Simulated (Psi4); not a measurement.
A dimer, F2 ··· Br- (SMILES FF and [Br-]) (charge -1), singlet; the first 2 atoms form monomer A.

```
3

F      0.6982     0.0000     0.0000
F     -0.6982     0.0000     0.0000
Br     2.4805     4.4096     3.6895
```

Q: What interaction energy does SAPT0/jun-cc-pVDZ, frozen core run with Psi4 give, and which attractive term is the largest?

A: Total -0.17 kJ/mol: electrostatics 0.16, exchange 0.02, induction -0.30, dispersion -0.05. The most attractive term is induction.
